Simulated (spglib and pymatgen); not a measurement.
## Si3CCl8: a form to analyse

```cif
data_C2Cl16Si6
_chemical_formula_sum 'Si6 C2 Cl16'
_space_group_name_H-M_alt 'P-1'
_space_group_IT_number 2
_space_group_name_Hall '-P 1'
_cell_length_a 9.04004
_cell_length_b 9.49105
_cell_length_c 9.63584
_cell_angle_alpha 96.900
_cell_angle_beta 115.656
_cell_angle_gamma 102.125
loop_
_atom_site_label
_atom_site_type_symbol
_atom_site_symmetry_multiplicity
_atom_site_Wyckoff_symbol
_atom_site_fract_x
_atom_site_fract_y
_atom_site_fract_z
_atom_site_occupancy
Si1 Si 2 i 0.97970 0.29190 0.22780 1
Si2 Si 2 i 0.10220 0.43420 0.59490 1
Si3 Si 2 i 0.70540 0.21940 0.34130 1
C1 C 2 i 0.08720 0.63560 0.61880 1
Cl1 Cl 2 i 0.32930 0.42210 0.60370 1
Cl2 Cl 2 i 0.08370 0.32600 0.75970 1
Cl3 Cl 2 i 0.72220 0.00800 0.30310 1
Cl4 Cl 2 i 0.49640 0.23210 0.14690 1
Cl5 Cl 2 i 0.64410 0.23520 0.52190 1
Cl6 Cl 2 i 0.08530 0.12260 0.28230 1
Cl7 Cl 2 i 0.77380 0.21540 0.00570 1
Cl8 Cl 2 i 0.15590 0.44610 0.20340 1
```

Question: Which lines does a powder of this crystal give with Cu Kα radiation (λ = 1.54184 Å)?

Answer: Simulated powder pattern, Cu Kα, λ = 1.54184 Å (kinematic, ideal powder, no thermal factors, no anomalous dispersion; the 30 strongest lines at most, above 1 %, up to 2θ = 90°):

```json
[
 {"2θ (°)": "9.82", "I/Imax (%)": "31", "hkl": "(010)"},
 {"2θ (°)": "10.49", "I/Imax (%)": "50", "hkl": "(001)"},
 {"2θ (°)": "11.25", "I/Imax (%)": "43", "hkl": "(-1 0 1)"},
 {"2θ (°)": "11.36", "I/Imax (%)": "46", "hkl": "(100)"},
 {"2θ (°)": "12.54", "I/Imax (%)": "100", "hkl": "(0 -1 1)"},
 {"2θ (°)": "12.66", "I/Imax (%)": "68", "hkl": "(1 -1 0)"},
 {"2θ (°)": "18.80", "I/Imax (%)": "17", "hkl": "(101)"},
 {"2θ (°)": "19.71", "I/Imax (%)": "18", "hkl": "(020)"},
 {"2θ (°)": "20.09", "I/Imax (%)": "12", "hkl": "(-2 0 1)"},
 {"2θ (°)": "21.07", "I/Imax (%)": "20", "hkl": "(002)"},
 {"2θ (°)": "22.61", "I/Imax (%)": "13", "hkl": "(-2 0 2)"},
 {"2θ (°)": "24.03", "I/Imax (%)": "20", "hkl": "(-2 1 2)"},
 {"2θ (°)": "24.20", "I/Imax (%)": "22", "hkl": "(2 1 -1)"},
 {"2θ (°)": "24.53", "I/Imax (%)": "24", "hkl": "(021)"},
 {"2θ (°)": "25.24", "I/Imax (%)": "20", "hkl": "(0 -2 2)"},
 {"2θ (°)": "25.58", "I/Imax (%)": "21", "hkl": "(120)"},
 {"2θ (°)": "25.94", "I/Imax (%)": "11", "hkl": "(1 2 -2)"},
 {"2θ (°)": "27.48", "I/Imax (%)": "16", "hkl": "(210)"},
 {"2θ (°)": "28.43", "I/Imax (%)": "47", "hkl": "(102)"},
 {"2θ (°)": "28.46", "I/Imax (%)": "14", "hkl": "(1 1 -3)"},
 {"2θ (°)": "28.55", "I/Imax (%)": "45", "hkl": "(1 -3 0)"},
 {"2θ (°)": "29.04", "I/Imax (%)": "13", "hkl": "(-2 2 2)"},
 {"2θ (°)": "29.10", "I/Imax (%)": "25", "hkl": "(-2 0 3)"},
 {"2θ (°)": "30.01", "I/Imax (%)": "21", "hkl": "(-3 1 1)"},
 {"2θ (°)": "31.10", "I/Imax (%)": "24", "hkl": "(-1 3 1)"},
 {"2θ (°)": "31.25", "I/Imax (%)": "19", "hkl": "(2 2 -2)"},
 {"2θ (°)": "32.03", "I/Imax (%)": "14", "hkl": "(1 2 -3)"},
 {"2θ (°)": "32.88", "I/Imax (%)": "24", "hkl": "(112)"},
 {"2θ (°)": "36.37", "I/Imax (%)": "16", "hkl": "(3 1 -3)"},
 {"2θ (°)": "37.10", "I/Imax (%)": "11", "hkl": "(2 -2 2)+(-1 2 3)"}
]
```

The structure is the DFT-relaxed one (GGA, GGA+U or r2SCAN) of Materials Project entry mp-28813. Analysis: spglib and pymatgen, 0.01 Å.
